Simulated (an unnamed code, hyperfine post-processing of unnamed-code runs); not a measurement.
# From spin density to shift: 23Na in Na3Mn2SbO6

A spin-polarised calculation (DFT, PBEsol+U, plane-wave PAW, default files (PAW set soft_2), collinear spin, scalar-relativistic; the unnamed code) with all Mn moments parallel (S = 2.5 each) puts a spin density ρ↑ − ρ↓ of 0.07203 e/Å³, counted along the moments, at one Na nucleus (8 Mn through links of 87 to 90° (8) and 167° (4)). Take g = 2, spin-only moments and Θ = 0 K (a pure Curie law); γ/2π of 23Na is 11.2688 MHz/T.

**Task.** Find the contact field, the hyperfine constant and the contact shift at 320 K and 400 K, supposing that the crystal is a paramagnet with these local moments at both.

1. A spin density ρ_s carries a moment density μB ρ_s, and the contact field is B_c = (2μ₀/3) μB ρ_s. For 1 e/Å³ that is 7.769 T, so B_c = 0.5596 T.

2. With H = A S·I summed over the ions, A = γB_c/(2πS) = 11.2688 × 0.5596 / 2.5 = 2.52 MHz.

3. In a field B0 the paramagnet reaches only a fraction of saturation, M/M_sat = g μB (S + 1) B0 / [3 k_B (T − Θ)]. At 320 K this is 4.8979e-03 per tesla, or 3.45 % at 7.05 T.

4. The shift is that fraction of B_c over B0, so B0 drops out: δ = 0.5596 × 4.8979e-03 × 10⁶ = 2740 ppm at 320 K.

5. At 400 K it scales by (320 − Θ)/(400 − Θ) = 0.800, to 2190 ppm.

6. The sign says that the spin at the nucleus is parallel to the Mn moments, as where half-filled orbitals delocalise onto the site. Over this level and the 2 others of the session's ladder with the same moment and an open gap (any hybrids aside), the field runs from 0.488 to 0.577 T. Spin flips in this cell gave a rough Θ of -128 K, not relied on, which would scale the first shift by 0.71. Orbital and pseudocontact parts are not included.

Wall times in the study that this comes from, which may hold more runs than are used here (unnamed code, Na3Mn2SbO6, 12 atoms), all on 4 threads of Arm Neoverse V2, shared host:

| run | level | k-mesh | cutoff | runs | wall time |
| --- | --- | --- | --- | --- | --- |
| relaxation of atoms and fields at the nuclei | PBEsol+U, spin-polarised | 5×5×4 | 420 eV | 1 | 39 s |
| SCF and fields at the nuclei | PBEsol+U, spin-polarised | 5×5×5 | 420 eV | 2 | 19 to 26 s each |
| SCF and fields at the nuclei | r2SCAN, spin-polarised | 5×5×5 | 500 eV | 1 | 33 s |
| SCF and fields at the nuclei | r2SCAN+U, spin-polarised | 5×5×5 | 500 eV | 1 | 32 s |
| SCF and fields at the nuclei | PBE0, spin-polarised | 4×4×3 | 420 eV | 1 | 90 s |

[Hosts, paths, dates, database ids (printed as entryN), source tags and the programs' standing remarks are cut or masked in the printed files.]
